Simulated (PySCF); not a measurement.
Gas-phase reaction: 3 CHF + C4H8 (cis-2-butene) = 3 CH3F + C4H2

Method: PySCF energies plus ideal-gas RRHO corrections (1 bar). S°(298 K) at PBE0/def2-TZVP differs from the NASA 1993 table for C4H8 (cis-2-butene) (-6 J/mol/K); whether the harmonic model or the table's entry is off was not settled. † marks an energy on the PBE0/def2-TZVP geometry and frequencies; other levels use their own. CCSD(T) freezes the core. 6-31G* has spherical d functions here. All species are closed-shell singlets. B3LYP is the form with VWN-RPA correlation. CHF: computed as isolated molecules; such fragments, hydroxides, amides, oligomers or adducts are transient or little studied in the gas. CCSD(T) isn't extrapolated to the basis-set limit. The harmonic model lacks anharmonicity and excited electronic states, which grow with temperature; levels with a mode under 35 cm⁻¹ are left out. Internal rotation in C4H8 (cis-2-butene) is treated as a harmonic vibration of one conformer, which makes the entropy rough.

ΔH° and ΔS° at 298 K: B3LYP/6-31G* -657 kJ, -53 J/K; B3LYP/def2-TZVP† -695 kJ, -51 J/K; CCSD(T)/def2-SVP† -648 kJ, -51 J/K; HF/6-31G* -578 kJ, -56 J/K.

Task: With the heat capacities included, give log10 K (1 bar) at 600, 1000, 1400, 1600, 2000 K from B3LYP/6-31G*, B3LYP/def2-TZVP†, CCSD(T)/def2-SVP†, HF/6-31G*.

Result: 
| T (K) | B3LYP/6-31G* | B3LYP/def2-TZVP† | CCSD(T)/def2-SVP† | HF/6-31G* |
|---|---|---|---|---|
| 600 | 54.3 | 57.8 | 53.7 | 47.3 |
| 1000 | 31.4 | 33.5 | 31.1 | 27.0 |
| 1400 | 21.5 | 23.1 | 21.4 | 18.3 |
| 1600 | 18.4 | 19.8 | 18.3 | 15.6 |
| 2000 | 14.1 | 15.3 | 14.1 | 11.7 |
